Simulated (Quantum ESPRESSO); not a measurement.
## Cs2RbSbCl6 (Fm-3m) under strain

```
Cs2RbCl6Sb
1.0
    0.00000     5.79925     5.79925
    5.79925     0.00000     5.79925
    5.79925     5.79925     0.00000
Cs Rb Sb Cl
2 1 1 6
Direct
  0.75000   0.75000   0.75000
  0.25000   0.25000   0.25000
  0.50000   0.50000   0.50000
  0.00000   0.00000   0.00000
  0.77020   0.22980   0.22980
  0.22980   0.77020   0.77020
  0.22980   0.77020   0.22980
  0.77020   0.22980   0.77020
  0.22980   0.22980   0.77020
  0.77020   0.77020   0.22980
```
The cell comes from the Materials Project (a computed structure). It is Cs2RbSbCl6 in Fm-3m; whether this form has been observed was not checked. Stability against distortions was not tested.

Isotropic strain: all lattice vectors are scaled together, so the volume changes by about three times as much; fractional positions kept.

Method: field gradients by PBE PAW (JTH datasets; density from pw.x of a modified build of Quantum ESPRESSO, gradients reconstructed from it by a script), 25 Ha, k-mesh 4×4×4 through Γ. Values are those of the named site's first atom. Cores are frozen. Against all-electron runs on small test molecules, this scheme's |Vzz| missed by −3 to −9 % on Cl. Cs, Rb, Sb had no test against all-electron runs. Spin–orbit coupling is left out, a limit on Cs, Sb. The structure is static (0 K, no zero-point motion).

Unchanged cell: Vzz Cl (a.u.) = 0.979.

Q: How do these values move along the path (lattice scale factor: 0.98, 1.02)?

A: 
| lattice scale factor | Vzz Cl (a.u.) |
|---|---|
| 0.98 | 0.898 |
| 1 | 0.979 |
| 1.02 | 1.057 |
